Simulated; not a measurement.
This concerns the formation energy of MgO (CsCl type, Pm-3m) from the elements. Reaction: Mg (hcp) + 1/2 O2 (gas) → MgO (CsCl type). Negative: the products are lower in energy. The value is per atom of the solid.

MgO (CsCl type, Pm-3m), 2 atoms in the cell; this is a structure built by hand that this text hasn't matched to a measured one, k-point mesh 14×14×14 on the run's own vectors.
```
MgO
1.0
    2.65971     0.00000     0.00000
    0.00000     2.65971     0.00000
    0.00000     0.00000     2.65971
Mg O
1 1
Cartesian
  0.00000   0.00000   0.00000
  1.32986   1.32986   1.32986
```

Mg (hcp, P6₃/mmc), 2 atoms in the cell, k-point mesh 24×24×12 on the run's own vectors. Conventional cell: a = 3.1952 Å, b = 3.1952 Å, c = 5.1966 Å, α = 90.00°, β = 90.00°, γ = 120.00°.

An isolated O2 molecule (triplet) in a box of 11 × 11 × 13 Å.

Plane-wave PAW calculations with the program, its default PAW set, cutoff 420 eV. The structures are at rest with PBE; other levels are single points on them. HSE06 runs on coarser k-point meshes, mended by the PBE difference between the two meshes. Some cells are metallic or hold partly filled levels, where a hybrid on a coarse mesh is less sure. Neutral cells; Fermi-Dirac smearing of at most 0.10 eV in the solids, energies taken to zero width. The lattices are those relaxed with PBE, so at other levels the solids can be strained, which adds to the spread. A dispersion term (D3(BJ), or D4 for r2SCAN) was computed beside these levels and is taken off wherever the name lacks it. Nuclei at rest; no vibrational terms.

Question: What is the computed value (PBE)?

Answer: -1.93 eV/atom, for Mg (hcp) + 1/2 O2 (gas) → MgO (CsCl type).

Question: List the value at the remaining levels and say how far they part.

Answer: 
```json
[
 {"Method": "HSE06", "value (eV/atom)": "-2.00", "less PBE": "-0.07"}
]
```

The levels span 0.07 eV/atom, from HSE06 (-2.00) to PBE (-1.93).
